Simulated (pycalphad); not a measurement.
Effect of Zn content in Al-Cu-Zn

Source of the numbers: pycalphad with the COST 507 light-alloy database (1999); pressure 1 atm. The database dates from 1999; later assessments differ in places, in temperatures and in the compounds included. Not assessed as a whole: an extrapolation from subsystems, which can miss ternary compounds. Amounts are mole fractions of atoms. Kinetics are ignored, which matters at the lower temperatures.

One of these alloys has its liquidus at 647 °C, its solidus at 592 °C, and holds FCC_A1 0.97, ALCU_THETA 0.03 at 202 °C. Which?
A. Al-0.9Cu-1.87Zn (at.%)
B. Al-0.9Cu-22.41Zn (at.%)
C. Al-0.9Cu-7.47Zn (at.%)
D. Al-0.9Cu-5.6Zn (at.%)

A, Al-0.9Cu-1.87Zn (at.%). The others: Al-0.9Cu-5.6Zn (at.%), liquidus 633, solidus 560; Al-0.9Cu-7.47Zn (at.%), liquidus 627, solidus 546; Al-0.9Cu-22.41Zn (at.%), liquidus 579, solidus 502

Database names, with the compositions (at.%) that they take in these runs: ALCU_THETA: Al 67 Cu 33. FCC_A1 is fcc.
